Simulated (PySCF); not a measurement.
Gas-phase reaction: 2 CCl3F → F2 + 2 CCl3

Method: PySCF energies plus ideal-gas RRHO corrections (1 bar). 'Table' is the NASA 1993 thermochemical table (part measured, part estimated). † marks an energy on the PBE0/def2-TZVP geometry and frequencies; other levels use their own. MP2 and CCSD(T) freeze the core. Open shells (unrestricted): CCl3 (multiplicity 2); the rest are closed-shell singlets. B3LYP is the form with VWN-RPA correlation. MP2 isn't extrapolated to the basis-set limit. CCSD(T) isn't extrapolated to the basis-set limit. The table's entry may be an old estimate for CCl3F, CCl3 (not checked at source).

```json
[
 {"level": "table", "ΔH°(298 K), kJ": "728.8"},
 {"level": "B3LYP/def2-TZVP†", "ΔH°(298 K), kJ": "679.8"},
 {"level": "CCSD(T)/def2-TZVPP†", "ΔH°(298 K), kJ": "717.8"},
 {"level": "M06-2X/def2-TZVP†", "ΔH°(298 K), kJ": "…"},
 {"level": "MP2/def2-SVP†", "ΔH°(298 K), kJ": "770.2"},
 {"level": "MP2/def2-TZVPP†", "ΔH°(298 K), kJ": "…"},
 {"level": "PBE/def2-SVP", "ΔH°(298 K), kJ": "…"},
 {"level": "PBE/def2-TZVP†", "ΔH°(298 K), kJ": "677.2"},
 {"level": "PBE0/def2-SVP†", "ΔH°(298 K), kJ": "…"},
 {"level": "PBE0/def2-TZVP", "ΔH°(298 K), kJ": "698.7"},
 {"level": "r2SCAN/def2-TZVP†", "ΔH°(298 K), kJ": "691.8"},
 {"level": "ωB97M-V/def2-TZVP†", "ΔH°(298 K), kJ": "736.5"}
]
```

### Question
Complete the blanks.

### Answer

- M06-2X/def2-TZVP†, ΔH°(298 K), kJ: 744.1
- MP2/def2-TZVPP†, ΔH°(298 K), kJ: 765.1
- PBE/def2-SVP, ΔH°(298 K), kJ: 710.9
- PBE0/def2-SVP†, ΔH°(298 K), kJ: 730.5
